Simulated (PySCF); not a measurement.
Gas-phase reaction: BHF2 + 2 HF → BH3 + 4 F

Energies from PySCF (xtb for GFN2), thermal terms from the rigid-rotor harmonic-oscillator model, ideal gas at 1 bar. The comparison is the NASA 1993 polynomial table, which mixes measured and estimated data. † marks an energy on the PBE0/def2-TZVP geometry and frequencies; other levels use their own. CCSD(T) freezes the core. 6-31G* has spherical d functions here. Open shells (unrestricted): F (multiplicity 2); the rest are closed-shell singlets. GFN2 has no spin-polarisation term. Spin-orbit splitting is ignored; it lowers the true energy and changes the entropy of F. B3LYP is the form with VWN-RPA correlation. CCSD(T) isn't extrapolated to the basis-set limit. The table's entry may be an old estimate for BHF2, BH3 (not checked at source).

| level | ΔH°(298 K), kJ |
|---|---|
| table | 1703.2 |
| B3LYP/6-31G* | ? |
| CCSD(T)/def2-SVP† | 1574.5 |
| GFN2-xTB | 1385.0 |
| HF/def2-TZVP† | 1146.5 |
| PBE/def2-SVP | ? |
| PBE0/def2-QZVP† | ? |
| PBE0/def2-SVP† | 1637.6 |
| PBE0/def2-TZVP | ? |
| LDA/def2-TZVP† | 2014.8 |

Complete the blanks.


- B3LYP/6-31G*, ΔH°(298 K), kJ: 1577.1
- PBE/def2-SVP, ΔH°(298 K), kJ: 1735.7
- PBE0/def2-QZVP†, ΔH°(298 K), kJ: 1659.5
- PBE0/def2-TZVP, ΔH°(298 K), kJ: 1642.7
